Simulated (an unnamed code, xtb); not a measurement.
Process, species as SMILES: Ic1[c-]c[se]c1 -> Ic1c[c-][se]c1
Geometries: B3LYP-D3(BJ)/def2-TZVP minima from the unnamed code. Unstable Hartree-Fock reference: Ic1[c-]c[se]c1, Ic1c[c-][se]c1.

Wanted: isomerisation energy (electronic energy difference), in kcal/mol. Cores are frozen in the correlated levels unless marked. No spin-orbit coupling. The frozen core is the preceding noble-gas configuration, with the filled d and f shells of earlier blocks. Past Kr the def2 sets carry scalar-relativistic core potentials. STO-3G rows are all-electron and non-relativistic. Anions need diffuse functions: def2-D sets add few; the other sets have none. CBS(X,Y): correlation extrapolated as X^-3; Hartree-Fock from the larger set.

```csv
level,program,isomerisation energy (kcal/mol)
GFN2-xTB,xtb,-8.8
HF/def2-SVPD,unnamed code,-9.1
PBE0/STO-3G,unnamed code,-7.0
PBE0-D4/def2-TZVPD,unnamed code + dftd4,-6.6
HSE06-D4/def2-TZVPD,unnamed code + dftd4,-6.5
wB97X-V/def2-TZVPD,unnamed code,-8.0
MP2/STO-3G,unnamed code,-7.4
MP2/def2-TZVPPD,unnamed code,-6.8
CCSD/def2-QZVPPD,unnamed code,-7.9
"CCSD(T)/CBS(def2-TZVPPD,def2-QZVPPD)",unnamed code,-7.2
```
